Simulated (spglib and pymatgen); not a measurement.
Space group Fm-3m (No. 225); a = b = c = 9.201 Å, α = β = γ = 90.00°

```json
[
 {"atom": "Cs", "site": "8c", "symmetry": "-43m", "x": "0.2500", "y": "0.2500", "z": "0.2500"},
 {"atom": "Na", "site": "4b", "symmetry": "m-3m", "x": "0.5000", "y": "0.5000", "z": "0.5000"},
 {"atom": "Y", "site": "4a", "symmetry": "m-3m", "x": "0.0000", "y": "0.0000", "z": "0.0000"},
 {"atom": "F", "site": "24e", "symmetry": "4m.m", "x": "0.0000", "y": "0.0000", "z": "0.2393"}
]
```

Question: List all atoms of the conventional cell.

Answer: 40 atoms, in fractional coordinates:

```tsv
atom	x	y	z
Cs	0.2500	0.2500	0.2500
Cs	0.2500	0.2500	0.7500
Cs	0.2500	0.7500	0.2500
Cs	0.2500	0.7500	0.7500
Cs	0.7500	0.2500	0.2500
Cs	0.7500	0.2500	0.7500
Cs	0.7500	0.7500	0.2500
Cs	0.7500	0.7500	0.7500
Na	0.0000	0.0000	0.5000
Na	0.0000	0.5000	0.0000
Na	0.5000	0.0000	0.0000
Na	0.5000	0.5000	0.5000
Y	0.0000	0.0000	0.0000
Y	0.0000	0.5000	0.5000
Y	0.5000	0.0000	0.5000
Y	0.5000	0.5000	0.0000
F	0.0000	0.0000	0.2393
F	0.0000	0.0000	0.7607
F	0.0000	0.2393	0.0000
F	0.0000	0.2607	0.5000
F	0.0000	0.5000	0.2607
F	0.0000	0.5000	0.7393
F	0.0000	0.7393	0.5000
F	0.0000	0.7607	0.0000
F	0.2393	0.0000	0.0000
F	0.2393	0.5000	0.5000
F	0.2607	0.0000	0.5000
F	0.2607	0.5000	0.0000
F	0.5000	0.0000	0.2607
F	0.5000	0.0000	0.7393
F	0.5000	0.2393	0.5000
F	0.5000	0.2607	0.0000
F	0.5000	0.5000	0.2393
F	0.5000	0.5000	0.7607
F	0.5000	0.7393	0.0000
F	0.5000	0.7607	0.5000
F	0.7393	0.0000	0.5000
F	0.7393	0.5000	0.0000
F	0.7607	0.0000	0.0000
F	0.7607	0.5000	0.5000
```

The structure is the DFT-relaxed one (GGA, GGA+U or r2SCAN) of Materials Project entry mp-13925. (spglib and pymatgen; tolerance 0.01 Å.)
